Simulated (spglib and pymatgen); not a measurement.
Nd2Zn17: a form to analyse

The cell below is in an arbitrary setting: basis, origin, orientation and order of atoms are not standard.

```xyz
38
Lattice="13.6228 -7.8651 0.0000 9.0818 0.0000 -8.7530 0.0000 0.0000 8.7530" Properties=species:S:1:pos:R:3 pbc="T T T"
Nd    18.2234    -5.7303    -6.2487
Nd    13.6825    -3.1086    -1.8722
Nd     9.1415    -0.4868    -6.2487
Nd    18.2234    -5.7303    -1.8722
Zn    13.6825    -5.7303     0.3161
Zn    12.3033    -6.0242     6.8808
Zn    10.9769    -3.1391     2.5043
Zn    20.4276    -7.0028    -4.2129
Zn     6.8711    -1.7977     4.6926
Zn    11.4120    -1.7977    -4.0604
Zn     7.3062    -3.1391     2.5043
Zn    16.0192    -4.4577    -3.9080
Zn    13.6825    -5.7303     4.6926
Zn    16.0192    -7.0028     4.5401
Zn    20.4276    -7.0028     0.4685
Zn     9.1415    -0.4868    -3.1927
Zn    13.6825    -3.1086    -7.5692
Zn     9.1415    -0.4868    -0.5516
Zn     4.6006    -0.4103     4.8450
Zn    16.0192    -4.4577     0.1636
Zn     9.1416    -3.1851     0.4685
Zn     5.9269    -0.7503     2.5043
Zn    15.0617    -6.0242    -1.8722
Zn    16.0192    -7.0028     0.4685
Zn     6.4360    -0.4563    -1.8722
Zn    12.3033    -5.4364     2.5043
Zn     7.8152    -2.8452    -1.8722
Zn     4.6006    -0.4103     0.1636
Zn    11.3457    -4.4577     0.1636
Zn     2.7652    -0.4563    -1.8722
Zn     6.8711    -1.7977     0.3161
Zn     3.2743    -0.7503     2.5043
Zn    13.6825    -3.1086    -4.9281
Zn     9.1416    -3.1851     4.5401
Zn    15.0617    -5.4364     2.5043
Zn    11.4120    -1.7977     0.3161
Zn    10.4679    -2.8452    -1.8722
Zn    11.3457    -4.4577     4.8450
```

Problem. Find the space group, the conventional cell and the occupied Wyckoff positions.

Solution. Hexagonal, point group 6/mmm, Pearson symbol hP38; the primitive cell holds 38 atoms. Sites, in one of the equivalent choices of origin:

Space group P6₃/mmc (No. 194); a = b = 9.0818 Å, c = 8.7530 Å, α = β = 90.00°, γ = 120.00°

```csv
atom,site,symmetry,x,y,z
Nd,2b,-6m2,0.0000,0.0000,0.2500
Nd,2d,-6m2,0.6667,0.3333,0.2500
Zn,4f,3m.,0.3333,0.6667,0.0991
Zn,6g,.2/m.,0.5000,0.5000,0.5000
Zn,12j,m..,0.0374,0.3668,0.2500
Zn,12k,.m.,0.3236,0.1618,0.0174
```

The structure is the DFT-relaxed one (GGA, GGA+U or r2SCAN) of Materials Project entry mp-1199021. Worked out with spglib and pymatgen to 0.01 Å.
